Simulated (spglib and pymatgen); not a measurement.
```cif
data_Eu2Mo4O16Tl2
_chemical_formula_sum 'Eu2 Tl2 Mo4 O16'
_space_group_name_H-M_alt 'P4/nnc :1'
_space_group_IT_number 126
_space_group_name_Hall 'P 4 2 -1n'
_cell_length_a 6.36942
_cell_length_b 6.36942
_cell_length_c 9.63802
_cell_angle_alpha 90.000
_cell_angle_beta 90.000
_cell_angle_gamma 90.000
loop_
_space_group_symop_operation_xyz
  'x, y, z'
  '-y, x, z'
  '-x, -y, z'
  'y, -x, z'
  'x, -y, -z'
  '-y, -x, -z'
  '-x, y, -z'
  'y, x, -z'
  '-x+1/2, -y+1/2, -z+1/2'
  'y+1/2, -x+1/2, -z+1/2'
  'x+1/2, y+1/2, -z+1/2'
  '-y+1/2, x+1/2, -z+1/2'
  '-x+1/2, y+1/2, z+1/2'
  'y+1/2, x+1/2, z+1/2'
  'x+1/2, -y+1/2, z+1/2'
  '-y+1/2, -x+1/2, z+1/2'
loop_
_atom_site_label
_atom_site_type_symbol
_atom_site_symmetry_multiplicity
_atom_site_Wyckoff_symbol
_atom_site_fract_x
_atom_site_fract_y
_atom_site_fract_z
_atom_site_occupancy
Eu1 Eu 2 b 0.00000 0.00000 0.50000 1
Tl1 Tl 2 a 0.00000 0.00000 0.00000 1
Mo1 Mo 4 d 0.00000 0.50000 0.25000 1
O1 O 16 k 0.39085 0.19886 0.13858 1
```

Question: How many optical modes are there at Γ, of which symmetry, and which show in IR and Raman spectra?

Answer: Point group 4/mmm, 24 atoms in the primitive cell, 72 modes. Γ = 3A1g + 5A2g + 4B1g + 4B2g + 10Eg + 4A1u + 6A2u + 3B1u + 3B2u + 10Eu. Acoustic: A2u + Eu. IR active: 5A2u + 9Eu. Raman active: 3A1g + 4B1g + 4B2g + 10Eg. Silent: 5A2g + 4A1u + 3B1u + 3B2u. (Labels as in phonopy's character tables, standard setting.)

Coordinates from mp-510531 of the Materials Project (computed, not measured). By spglib and pymatgen, symprec 0.01 Å.
